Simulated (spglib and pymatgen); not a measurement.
Input:

```cif
data_Er10Ge4Sb4
_chemical_formula_sum 'Er10 Ge4 Sb4'
_space_group_name_H-M_alt 'P 1'
_space_group_IT_number 1
_cell_length_a 8.42555
_cell_length_b 8.42555
_cell_length_c 7.85565
_cell_angle_alpha 90.000
_cell_angle_beta 90.000
_cell_angle_gamma 55.430
loop_
_space_group_symop_operation_xyz
  'x, y, z'
loop_
_atom_site_label
_atom_site_type_symbol
_atom_site_fract_x
_atom_site_fract_y
_atom_site_fract_z
_atom_site_occupancy
Er1 Er 0.28664 0.96474 0.33919 1
Er2 Er 0.71336 0.03526 0.66081 1
Er3 Er 0.21336 0.53526 0.83919 1
Er4 Er 0.78664 0.46474 0.16081 1
Er5 Er 0.96474 0.28664 0.66081 1
Er6 Er 0.03526 0.71336 0.33919 1
Er7 Er 0.53526 0.21336 0.16081 1
Er8 Er 0.46474 0.78664 0.83919 1
Er9 Er 0.00000 0.00000 0.00000 1
Er10 Er 0.50000 0.50000 0.50000 1
Ge1 Ge 0.35696 0.64304 0.14156 1
Ge2 Ge 0.64304 0.35696 0.85844 1
Ge3 Ge 0.14304 0.85696 0.64156 1
Ge4 Ge 0.85696 0.14304 0.35844 1
Sb1 Sb 0.20424 0.20424 0.00000 1
Sb2 Sb 0.79576 0.79576 0.00000 1
Sb3 Sb 0.29576 0.29576 0.50000 1
Sb4 Sb 0.70424 0.70424 0.50000 1
```

### Question
Reduce this cell to its standard setting and name the space group.

### Answer
Orthorhombic, point group mmm, Pearson symbol oS36; the primitive cell holds 18 atoms. Sites, in one of the equivalent choices of origin:

Space group Cmce (No. 64); a = 14.918 Å, b = 7.837 Å, c = 7.856 Å, α = 90.00°, β = 90.00°, γ = 90.00°

```csv
atom,site,symmetry,x,y,z
Er,16g,1,0.1257,0.3390,0.1608
Er,4a,2/m..,0.0000,0.0000,0.0000
Ge,8f,m..,0.0000,0.1430,0.3584
Sb,8d,2..,0.2042,0.0000,0.0000
```

Coordinates from mp-1213113 of the Materials Project (computed, not measured). By spglib and pymatgen, symprec 0.01 Å.
